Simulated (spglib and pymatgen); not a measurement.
Space group P6/mmm (No. 191); a = b = 5.3579 Å, c = 9.1989 Å, α = β = 90.00°, γ = 120.00°

| atom | site | symmetry | x | y | z |
|---|---|---|---|---|---|
| Na | 1a | 6/mmm | 0.0000 | 0.0000 | 0.0000 |
| As | 4h | 3m. | 0.3333 | 0.6667 | 0.2849 |
| I | 1b | 6/mmm | 0.0000 | 0.0000 | 0.5000 |
| O | 6i | 2mm | 0.5000 | 0.5000 | 0.1758 |

All Na atoms are moved by 0.15 Å along [111], the rest is kept.

### Question
Which space group has the crystal after this change?

### Answer
Monoclinic, point group m (order 2, from 24), Pearson symbol mS24. Sites in one of the equivalent settings:

Space group Cm (No. 8); a = 5.3579 Å, b = 9.2801 Å, c = 9.1989 Å, α = 90.00°, β = 90.00°, γ = 90.00°

| atom | site | symmetry | x | y | z |
|---|---|---|---|---|---|
| Na | 2a | m | 0.0141 | 0.0000 | 0.0141 |
| As | 4b | 1 | 0.0000 | 0.3333 | 0.2849 |
| As | 4b | 1 | 0.0000 | 0.3333 | 0.7151 |
| I | 2a | m | 0.5000 | 0.5000 | 0.5000 |
| O | 4b | 1 | 0.2500 | 0.2500 | 0.1758 |
| O | 4b | 1 | 0.2500 | 0.2500 | 0.8242 |
| O | 2a | m | 0.0000 | 0.5000 | 0.1758 |
| O | 2a | m | 0.0000 | 0.5000 | 0.8242 |

The structure is the DFT-relaxed one (GGA, GGA+U or r2SCAN) of Materials Project entry mp-1210094. By spglib and pymatgen, symprec 0.01 Å.
